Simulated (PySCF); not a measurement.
Gas-phase reaction: SiO(OH)₂ + SiOF₂ ⇌ 2 SiO + 2 HF + O₂

Computed with PySCF and rigid-rotor harmonic-oscillator thermochemistry at 1 bar. † marks an energy on the PBE0/def2-TZVP geometry and frequencies; other levels use their own. CCSD(T) freezes the core. 6-31G* has spherical d functions here. Open shells (unrestricted): O₂ (multiplicity 3); the rest are closed-shell singlets. B3LYP is the form with VWN-RPA correlation. SiO(OH)₂, SiOF₂: computed as isolated molecules; such fragments, hydroxides, amides, oligomers or adducts are transient or little studied in the gas. CCSD(T) isn't extrapolated to the basis-set limit; its ΔH°(298 K) is 808.5 kJ in def2-SVP and 944.6 kJ in def2-TZVPP. The harmonic model lacks anharmonicity and excited electronic states, which grow with temperature; levels with a mode under 35 cm⁻¹ are left out. Internal rotation in SiO(OH)₂ is treated as a harmonic vibration of one conformer, which makes the entropy rough. Warning, large T1 diagnostic: SiO (CCSD(T)/def2-SVP†).

```csv
level,"ΔE electronic, kJ","ΔH°(298 K), kJ","ΔS°(298 K), J/K","ΔG°(1400 K), kJ"
B3LYP/6-31G*,922,899,405,340
CCSD(T)/def2-SVP†,830,809,406,248
HF/6-31G*,905,881,411,311
M06-2X/def2-TZVP†,1018,996,406,436
PBE/def2-SVP,879,859,402,307
```
ΔH° is lowest at CCSD(T)/def2-SVP† and highest at M06-2X/def2-TZVP†. No reference value is set beside these.
